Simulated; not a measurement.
## 2H-VOS monolayer in a perpendicular field

What dipole does a perpendicular field induce in the 2H-VOS monolayer? A positive field points along +c.

Main program and level: unnamed code; plane-wave DFT, PBE-D3(BJ), built-in PAW.

## (1) Set-up

The cell holds 3 atoms: 1 S, 1 V and 1 O. Its edges and angles: a = 2.993 Å, b = 2.993 Å, c = 36.649 Å, α = 90.0°, β = 90.0°, γ = 120.0°. Vacuum lies along c.

## (2) Relaxation

The starting cell is a guess, so the in-plane lattice and the atoms are relaxed first, with the slab cut off from its images along the normal.

input.yaml reads:

```yaml
crystal:
  lattice:
    - [2.992714, 0.0, 0.0]
    - [-1.496357, 2.5917663503, 0.0]
    - [0.0, 0.0, 36.6488884913]
  atoms:
    - { symbol: S, position: [0.3333333333, 0.6666666667, 0.4611326754] }
    - { symbol: V, position: [0.0, 0.0, 0.508411951], spin: 1.0 }
    - { symbol: O, position: [0.3333333333, 0.6666666667, 0.5388673246] }
  periodic: [true, true, false]
magnetization:
  spin_polarized: true
kpoints:
  mp_grid: { grid: [12, 12, 1] }
hamiltonian:
  xc: pbe
  dispersion: d3bj
scf:
  occupations: { method: fermi_dirac, width: 0.05 }
  convergence: { dr2_threshold: 1.0e-09 }
relax:
  f_tol: 0.004
  max_steps: 90
  cell: {}
output:
  write_potential: true
  write_density: true
  volumetric_format: npy
```

The run is started by

```console
$ dft run input.yaml --threads 2 --pin off --max-ram 3072MiB --backend cpu --events-out ev --progress --plain --runs-dir out
```

Numbers of over 12 decimals in the logs are rounded to 6 here.

What it wrote:

```text
Warning: relax.cell: scf.convergence.dr2_threshold = 1e-9 eV is looser than the 1.81714730589e-10 eV advised for a relaxation that steers and ends on the stress (1e-10 eV for each atom of the cell: 3, times the square of relax.cell.stress_2d_tol = 0.05 N/m over 12.8 Å (the atoms' height at the walk's start and 5 Å past either face), 3.891e-2 GPa, over a crystal's default 0.05). What an SCF threshold leaves in a stress goes as its square root, and in the free energy as the threshold itself, and one threshold admits the most on a small cell: [figures from the program's tests cut] Set scf.convergence.dr2_threshold to 1.81714730589e-10 eV or tighter. [rest of the remark cut]
Engine: dft, x86_64-unknown-linux-gnu
Pseudopotentials: kind: paw
Pseudopotential: S, paw, valence charge 6, recommended cutoff 420 eV (normal), S.paw
Pseudopotential: V, paw, valence charge 13, recommended cutoff 420 eV (normal), V.paw
Pseudopotential: O, paw, valence charge 6, recommended cutoff 420 eV (normal), O.paw
Functional definition: PBE
  parameter kappa = 0.804
  parameter beta = 0.066725
  exchange = pbe_x(kappa = kappa, mu = beta*pi^2/3)
  correlation = pbe_c(beta = beta)
Crystal: 3 atoms, lattice volume = 284.264 Å³
Basis set: ecut = 420 eV, 5391 PW (Γ), exchange–correlation on 48×48×500 points (8 copies of the dense FFT grid, shifted against one another)
Bands: 17, of which v1, the nominal top of the filled ones, is band 13 counted from 1 (12 counted from 0)
Symmetry: 6 space group operations
Space group: P3m1 (ITA 156), of the structure as read, at distance tolerance 6.6e-5 Å
Magnetic group: BNS 156.49 (UNI 1279), of the structure as read, at distance tolerance 6.6e-5 Å
k-points: 19 of 144 (time reversal used)
Non-local potential: S, projectors of the file, l = 0: 2, l = 1: 2, l = 2: 2
Non-local potential: V, projectors of the file, l = 0: 3, l = 1: 2, l = 2: 3, l = 3: 1
Non-local potential: O, projectors of the file, l = 0: 2, l = 1: 2, l = 2: 1
PAW form: soft (Blöchl's): semilocal exchange-correlation on the pseudo side does not see the compensation charge
PAW one-centre angular grid: S, 110 points (default); XC on 64 Gauss nodes
PAW one-centre angular grid: V, 590 points (default); XC on 64 Gauss nodes
PAW one-centre angular grid: O, 110 points (default); XC on 64 Gauss nodes
Initial density: superposition of atomic densities (neutral atoms: chi_scale 0, normalization atom)
Starting moments: Σ|m| = 1 μB on 1 of 3 sites
Initial wavefunctions: pseudopotential atomic-orbital guess
Functional: x = pbe(κ = 0.804, μ = 0.219515), c = pbe(β = 0.066725)
SCF iter   1: F=—  HF=-4386.567747 eV  |F-HF|=—  |Δ(HF+E_count)|=         —  Δρ=2.78e-2 (↑2.78e-2 ↓2.48e-2)  dr2=1.07e1  dr2_m=3.94e-2  M=0.874 μB ∫|m|=0.993 μB  β_m=0.30  ethr=3.10e-3  ⟨swp⟩=13.7  Hψ=5850  notcnv=0
Mixer restart at iter 1: flushing history
preconditioner: auto → LDOS  [metal: Δε(μ)=0.084 eV  Ē_g=9.239 eV  σ=0.050 eV  W_gap=0.40  n_scr=20 (ndim 8)  ℏωp=9.1 eV  f_vac=0.815  D(μ)=0.92/eV (n_scr^D=8)]
spin=Collinear: LDOS preconditioning applied to the charge; magnetization (m = ρ↑ − ρ↓) channel mixes plain (no charge-response kernel on spin).
SCF iter   2: F=—  HF=-4384.545262 eV  |F-HF|=—  |Δ(HF+E_count)|=    2.02e0  Δρ=1.26e-2 (↑1.26e-2 ↓1.14e-2)  dr2=2.25e0  dr2_m=1.47e-2  M=0.874 μB ∫|m|=1.024 μB  β_m=0.41  ethr=3.10e-3  ⟨swp⟩=4.0  Hψ=2056  notcnv=0
SCF iter   3: F=—  HF=-4384.024104 eV  |F-HF|=—  |Δ(HF+E_count)|=   5.21e-1  Δρ=3.58e-3 (↑3.19e-3 ↓3.58e-3)  dr2=5.57e-2  dr2_m=2.71e-3  M=0.853 μB ∫|m|=1.036 μB  β_m=0.48  ethr=3.10e-3  ⟨swp⟩=2.9  Hψ=1515  notcnv=0
SCF iter   4: F=—  HF=-4384.071802 eV  |F-HF|=—  |Δ(HF+E_count)|=         —  Δρ=1.83e-3 (↑1.80e-3 ↓1.83e-3)  dr2=1.60e-2  dr2_m=2.47e-3  M=0.837 μB ∫|m|=1.004 μB  β_m=0.48  ethr=2.23e-4  ⟨swp⟩=3.7  Hψ=1655  notcnv=0
SCF iter   5: F=—  HF=-4384.082824 eV  |F-HF|=—  |Δ(HF+E_count)|=         —  Δρ=8.09e-4 (↑8.09e-4 ↓7.38e-4)  dr2=3.53e-3  dr2_m=5.12e-4  M=0.851 μB ∫|m|=1.028 μB  β_m=0.48  ethr=6.41e-5  ⟨swp⟩=3.2  Hψ=1252  notcnv=0
SCF iter   6: F=—  HF=-4384.086054 eV  |F-HF|=—  |Δ(HF+E_count)|=   3.23e-3  Δρ=4.24e-4 (↑3.43e-4 ↓4.24e-4)  dr2=6.46e-4  dr2_m=2.02e-4  M=0.854 μB ∫|m|=1.034 μB  β_m=0.56  ethr=1.41e-5  ⟨swp⟩=2.6  Hψ=1081  notcnv=0
SCF iter   7: F=—  HF=-4384.087255 eV  |F-HF|=—  |Δ(HF+E_count)|=   1.20e-3  Δρ=1.94e-4 (↑1.94e-4 ↓1.80e-4)  dr2=4.75e-5  dr2_m=6.88e-5  M=0.861 μB ∫|m|=1.043 μB  β_m=0.67  ethr=2.58e-6  ⟨swp⟩=3.1  Hψ=1270  notcnv=0
SCF iter   8: F=—  HF=-4384.087456 eV  |F-HF|=—  |Δ(HF+E_count)|=   2.01e-4  Δρ=9.99e-5 (↑9.99e-5 ↓7.56e-5)  dr2=8.34e-6  dr2_m=1.89e-5  M=0.865 μB ∫|m|=1.050 μB  β_m=0.84  ethr=1.90e-7  ⟨swp⟩=3.1  Hψ=1384  notcnv=0
SCF iter   9: F=—  HF=-4384.087475 eV  |F-HF|=—  |Δ(HF+E_count)|=   1.95e-5  Δρ=2.40e-5 (↑2.40e-5 ↓2.25e-5)  dr2=5.09e-6  dr2_m=5.74e-7  M=0.867 μB ∫|m|=1.053 μB  β_m=0.78  ethr=3.34e-8  ⟨swp⟩=3.1  Hψ=1401  notcnv=0
SCF iter  10: F=—  HF=-4384.087475 eV  |F-HF|=—  |Δ(HF+E_count)|=   2.93e-7  Δρ=7.76e-6 (↑7.76e-6 ↓5.72e-6)  dr2=3.72e-7  dr2_m=3.68e-8  M=0.868 μB ∫|m|=1.054 μB  β_m=0.85  ethr=2.04e-8  ⟨swp⟩=3.1  Hψ=1247  notcnv=0
SCF iter  11: F=—  HF=-4384.087475 eV  |F-HF|=—  |Δ(HF+E_count)|=   2.89e-7  Δρ=2.12e-6 (↑1.54e-6 ↓2.12e-6)  dr2=1.40e-7  dr2_m=3.12e-9  M=0.868 μB ∫|m|=1.054 μB  β_m=0.77  ethr=1.49e-9  ⟨swp⟩=3.2  Hψ=1372  notcnv=0
SCF iter  12: F=—  HF=-4384.087475 eV  |F-HF|=—  |Δ(HF+E_count)|=   3.08e-8  Δρ=7.60e-7 (↑5.98e-7 ↓7.60e-7)  dr2=5.96e-9  dr2_m=7.02e-10  M=0.868 μB ∫|m|=1.054 μB  β_m=0.84  ethr=5.60e-10  ⟨swp⟩=2.7  Hψ=1024  notcnv=0
SCF iter  13: F=—  HF=-4384.087475 eV  |F-HF|=—  |Δ(HF+E_count)|=   9.25e-9  Δρ=2.74e-7 (↑2.74e-7 ↓2.17e-7)  dr2=7.14e-10  dr2_m=1.01e-10  M=0.868 μB ∫|m|=1.054 μB  β_m=0.82  ethr=2.38e-11  ⟨swp⟩=3.6  Hψ=1449  notcnv=0
SCF iter  14: F=-4384.087475 eV  HF=-4384.087475 eV  |F-HF|=7.49e-10  |Δ(HF+E_count)|=   1.02e-9  Δρ=8.65e-8 (↑6.38e-8 ↓8.65e-8)  dr2=9.79e-11  dr2_m=6.81e-12  M=0.868 μB ∫|m|=1.054 μB  ethr=2.86e-12  ⟨swp⟩=7.8  Hψ=4608  notcnv=0
SCF 1 converged in 14 iterations: F = -4384.087475 eV  dr2 = 9.79e-11
  greatest PAW one-centre occupation: 1.000 electrons in one spin orbital (limit 2), on the V atom at site 1 (counted from 0), in its partial waves of l = 0
relax step   1: F+E_penalty+E_count = -4384.08747538 eV  Δ(F+E_penalty+E_count) = +0.000e0 eV  max|allowed force component| = 2.608e0 eV/Å  Δτ_max = 0.0000 Å  P = -6.660 N/m  Ω = 284.264 Å³  fix = [c, alpha, beta]  reactions: c -0.000 N/m  (14 SCF iters, accepted)
Crystal: 3 atoms, lattice volume = 288.089 Å³
[...]
SCF iter  11: F=-4384.474908 eV  HF=-4384.474908 eV  |F-HF|=3.89e-9  |Δ(HF+E_count)|=   4.06e-9  Δρ=9.96e-8 (↑9.44e-8 ↓9.96e-8)  dr2=7.76e-11  dr2_m=2.54e-12  M=0.696 μB ∫|m|=0.792 μB  ethr=2.43e-12  ⟨swp⟩=7.7  Hψ=4728  notcnv=0
SCF 3 converged in 11 iterations: F = -4384.474908 eV  dr2 = 7.76e-11
relax step   3: F+E_penalty+E_count = -4384.47490804 eV  Δ(F+E_penalty+E_count) = -8.201e-2 eV  max|allowed force component| = 5.555e-2 eV/Å  Δτ_max = 0.0409 Å  P = -0.750 N/m  Ω = 274.742 Å³  energy of the carried Pulay correction = +2.882e-3 eV  fix = [c, alpha, beta]  reactions: c -0.000 N/m  (11 SCF iters, accepted)
[...]
relax step   4: F+E_penalty+E_count = -4384.47680289 eV  Δ(F+E_penalty+E_count) = -1.895e-3 eV  max|allowed force component| = 3.240e-2 eV/Å  Δτ_max = 0.0009 Å  P = +0.080 N/m  Ω = 272.649 Å³  energy of the carried Pulay correction = +3.529e-3 eV  fix = [c, alpha, beta]  reactions: c +0.000 N/m  (9 SCF iters, accepted)
[...]
relax step   5: F+E_penalty+E_count = -4384.47680455 eV  Δ(F+E_penalty+E_count) = -1.654e-6 eV  max|allowed force component| = 2.818e-3 eV/Å  Δτ_max = 0.0011 Å  P = -0.000 N/m  Ω = 272.768 Å³  energy of the carried Pulay correction = +3.492e-3 eV  fix = [c, alpha, beta]  reactions: c -0.000 N/m  (7 SCF iters, accepted)
[...]
relax step   6: F+E_penalty+E_count = -4384.47406595 eV  Δ(F+E_penalty+E_count) = +2.739e-3 eV  max|allowed force component| = 2.681e-3 eV/Å  Δτ_max = 0.0000 Å  P = -0.075 N/m  Ω = 272.768 Å³  fix = [c, alpha, beta]  reactions: c -0.000 N/m  stress off target by 7.48e-2 N/m on what of the cell is left free  SCF on the basis re-selected at this cell (its energy is not comparable with the rows above)  (7 SCF iters)
[...]
relax step   7: F+E_penalty+E_count = -4384.47413629 eV  Δ(F+E_penalty+E_count) = -7.034e-5 eV  max|allowed force component| = 7.165e-4 eV/Å  Δτ_max = 0.0002 Å  P = -0.004 N/m  Ω = 272.581 Å³  energy of the carried Pulay correction = +5.791e-5 eV  fix = [c, alpha, beta]  reactions: c -0.000 N/m  (7 SCF iters, accepted)
iter 1 solved again at ethr=1.96e-7 eV; its pass at ethr=3.10e-3 eV (dr2=4.90e-5 eV) is discarded
SCF iter   1: F=—  HF=-4384.474118 eV  |F-HF|=—  |Δ(HF+E_count)|=         —  Δρ=7.00e-7 (↑7.00e-7 ↓6.71e-7)  dr2=4.22e-9  dr2_m=1.87e-11  M=0.697 μB ∫|m|=0.787 μB  β_m=0.65  ethr=1.96e-7  ⟨swp⟩=6.0  Hψ=9345  notcnv=0
eigensolver tolerance schedule: the retry pair's looser diagonalisation over-reported the residual by 11624.40 of it (diagonalisation noise at 2.78 of the residual, at the tolerance the schedule requests for it); recorded, not acted on — ethr = c·dr2/N_el stays at c = 1.0e-1
preconditioner: auto → LDOS  [metal: Δε(μ)=0.059 eV  Ē_g=8.736 eV  σ=0.050 eV  W_gap=0.27  n_scr=18 (ndim 8)  ℏωp=9.3 eV  f_vac=0.830  D(μ)=2.45/eV (n_scr^D=14)]
spin=Collinear: LDOS preconditioning applied to the charge; magnetization (m = ρ↑ − ρ↓) channel mixes plain (no charge-response kernel on spin).
SCF iter   2: F=—  HF=-4384.474098 eV  |F-HF|=—  |Δ(HF+E_count)|=   2.02e-5  Δρ=5.37e-7 (↑5.37e-7 ↓4.58e-7)  dr2=5.73e-9  dr2_m=2.04e-11  M=0.697 μB ∫|m|=0.787 μB  β_m=0.30  ethr=1.69e-11  ⟨swp⟩=5.8  Hψ=2423  notcnv=0
SCF iter   3: F=—  HF=-4384.474098 eV  |F-HF|=—  |Δ(HF+E_count)|=   4.54e-9  Δρ=3.56e-7 (↑3.56e-7 ↓2.89e-7)  dr2=8.78e-10  dr2_m=1.35e-11  M=0.697 μB ∫|m|=0.787 μB  β_m=0.65  ethr=1.69e-11  ⟨swp⟩=2.3  Hψ=869  notcnv=0
SCF iter   4: F=-4384.474098 eV  HF=-4384.474098 eV  |F-HF|=6.12e-10  |Δ(HF+E_count)|=  8.16e-10  Δρ=1.88e-7 (↑1.88e-7 ↓1.72e-7)  dr2=2.40e-10  dr2_m=9.67e-13  M=0.697 μB ∫|m|=0.787 μB  ethr=3.51e-12  ⟨swp⟩=11.4  Hψ=5500  notcnv=0
SCF 8 converged in 4 iterations: F = -4384.474098 eV  dr2 = 2.40e-10
relax step   8: F+E_penalty+E_count = -4384.47409829 eV  Δ(F+E_penalty+E_count) = +3.800e-5 eV  max|allowed force component| = 7.218e-4 eV/Å  Δτ_max = 0.0000 Å  P = -0.005 N/m  Ω = 272.581 Å³  fix = [c, alpha, beta]  reactions: c -0.000 N/m  stress off target by 4.75e-3 N/m on what of the cell is left free  SCF on the basis re-selected at this cell (its energy is not comparable with the rows above)  (4 SCF iters)
basis re-selected at this cell: Δ(F+E_penalty+E_count) = +3.800e-5 eV, ΔP = -0.001 N/m vs the last step (what re-selecting the basis moved, of the pressure what is left beyond the Pulay correction that the steps carried, after the strain that the cell walked since its last selection, with what the two solves' SCF thresholds leave and, on support functions, any second-order correction that the steps lacked; it is no m [...]
WARN: The output density's exchange-correlation potential varies sharply where the density is thin. Do not read a vacuum level from v_tot or v_xc, or from such a field of the output density. On a cell that repeats whose density bears no net charge and no dipole along the vacuum's axis use v_es (v_loc + v_h of the components); under efield.dipole_correction with no amplitude use v_es + v_field, which holds any externa [...]
SCF converged after 4 iterations
Magnetization: 0.6967 μB (12.8484 up, 12.1516 down)
Absolute magnetization: 0.7872 μB (∫|ρ↑−ρ↓|, with the PAW one-centre terms)
Spin contamination: 0.0077 ħ² per cell (⟨S²⟩ above its minimum at these occupations)
Per-site moments (μB) at R_I (Å): [(-0.033349, 0.967676), (0.457738, 0.805954), (0.058439, 0.805954)]
Free energy (F): -4384.474098 eV
Harris-Foulkes:  -4384.474098 eV  (|F-HF|=6.12e-10)
Internal energy: -4384.455016 eV  (E = F + TS)
E sigma→0 (E₀):  -4384.464557 eV
Entropy (-TS):   -0.019082 eV (-6.361 meV/atom)
Fermi energy:    -5.912443 eV
--- Per-component energies (eV) ---
  E_band       = -621.183846
  E_kinetic    = 618.720848
  E_local      = -62276.657372  (includes V_loc(G=0)·N_el)
  E_nonlocal   = 28.848446
  E_hartree    = 30795.715155
  E_xc         = -301.817456
  E_vxc        = -347.605791  (∫ρ·V_xc dr)
  E_paw        = -1869.491118  (= ΣΔE_a)
  E_vpaw       = -235.923348  (= ΣTr[D̂ρ^β])
  E_aug_tail   = 0.002726  (compensation charges beyond the density's cutoff)
  E_ewald      = 28620.900280
  E_disp       = -0.676524  (pairwise vdW)
  E_smearing   = -0.019082  (= −TS)
  E_closure    = -0.000000  (closes the sum)
  Σ components = -4384.474098   (vs F -4384.474098, Δ=0.00e0)
--- Forces (eV/Å), atoms counted from 1 ---
  atom   1  S      0.00000000     0.00000000    -0.00072201
  atom   2  V      0.00000000     0.00000000     0.00045383
  atom   3  O      0.00000000     0.00000000     0.00026748
  max |Σ_I F_I| component: 6.98e-7 eV/Å
--- 2D stress c σ (N/m, compression-positive) ---
       -0.004745       0.000000      -0.000000
        0.000000      -0.004745      -0.000000
       -0.000000      -0.000000      -0.000000
  P = ½ c Tr σ = -0.0047 N/m
--- Band table (eV; the first three rows and the last of 38) ---
  k-point 0 ↑: bands = [... 9 lower, -8.8279, -7.0118, -7.0118, -5.1470, -3.6135, -3.6135, -3.0242, -3.0242]
  k-point 1 ↑: bands = [... 9 lower, -8.7454, -7.2363, -7.1023, -5.2665, -3.7113, -3.5809, -3.3385, -3.0749]
  k-point 2 ↑: bands = [... 9 lower, -8.6477, -7.8688, -7.2920, -5.6565, -4.1235, -3.7106, -3.5170, -3.0058]
  k-point 18 ↓: bands = [... 9 lower, -10.2909, -9.8112, -7.8344, -5.8516, -4.4800, -3.3314, -2.8974, -2.5621]
  the weakly bound empty levels are not read free of the cell's end (no_gap_told)
--- Relaxed structure (6 steps of the walk, 6 accepted, 2 SCFs on fresh bases) ---
  F+E_penalty+E_count = -4384.47409829 eV   max|allowed force component| = 7.218e-4 eV/Å   (the final SCF, on the basis selected at the relaxed cell)
  cell:  # Å, volume = 272.5815 Å³
    - [2.930572, 0, 0]
    - [-1.465286, 2.537950, 0]
    - [0, 0, 36.6488884913]
  atoms:
    - { symbol: S, position: [0.333333, 0.666667, 0.464359] }
    - { symbol: V, position: [0, -3.685859295666691e-17, 0.508696] }
    - { symbol: O, position: [0.333333, 0.666667, 0.535357] }
```

Run time: 60 s. Hardware: 2 threads of Intel Xeon Platinum 8488C (Sapphire Rapids), shared host; peak memory 0.68 GiB.

Relaxation path:

```tsv
step	energy less that of the first step (eV)	largest force component (eV/Å)	volume (Å³)
1	0.0000	2.6082	284.26
2	-0.3054	0.6056	288.09
3	-0.3874	0.0556	274.74
4	-0.3893	0.0324	272.65
5	-0.3893	0.0028	272.77
6*	-0.3866	0.0027	272.77
7	-0.3867	0.0007	272.58
8*	-0.3866	0.0007	272.58
```

Relaxation steps marked * repeat the geometry before them on a plane-wave basis chosen anew for their cell, so energy and pressure can jump there.

Forces are held to the 6 operations that the run works with; a distortion that breaks them can't arise in this run.

```tsv
cell as run	before	after	change
a (Å)	2.993	2.931	-2.1 %
b (Å)	2.993	2.931	-2.1 %
```

The atoms that moved most (Å, along periodic axes as changes of fractional coordinates times the final cell, across vacuum about the mean position):

```tsv
atom	dx	dy	dz	length
O3	0.000	0.000	-0.129	0.129
S1	0.000	0.000	0.118	0.118
V2	0.000	0.000	0.010	0.010
```

The relaxed structure:

```cif
data_structure
_symmetry_space_group_name_H-M 'P 1'
_symmetry_Int_Tables_number 1
_cell_length_a 2.9306
_cell_length_b 2.9306
_cell_length_c 36.6489
_cell_angle_alpha 90.000
_cell_angle_beta 90.000
_cell_angle_gamma 120.000
_cell_volume 272.58
loop_
_atom_site_label
_atom_site_type_symbol
_atom_site_fract_x
_atom_site_fract_y
_atom_site_fract_z
_atom_site_occupancy
S1 S 0.33333 0.66667 0.46436 1
V2 V 0.00000 0.00000 0.50870 1
O3 O 0.33333 0.66667 0.53536 1
```

Numbers from this step:

```
energy at zero smearing : -4384.4646 eV
total moment            : 0.6967 μB
site moments            : -0.03335, 0.4577, 0.05844 μB
```

Site moment by atom:

```tsv
atom	site moment (μB)
S1	-0.033
V2	0.458
O3	0.058
```

The lattice constant a goes from 2.993 to 2.931 Å.

(Part 1 of 2 ends here.)

[Logs are printed without paths, hosts, clocks, repeated set-up lines and the standing remarks that a program may print on its own settings, such as how far it seeks lower states.]

[Hosts, paths, dates, database ids (printed as entryN), source tags and the programs' standing remarks are cut or masked in the printed files.]

[Maps of the electrostatic potential energy from the program leave out the sawtooth potential of an applied field or a dipole correction, so their vacuum need not be flat; planar profiles and work functions include it.]
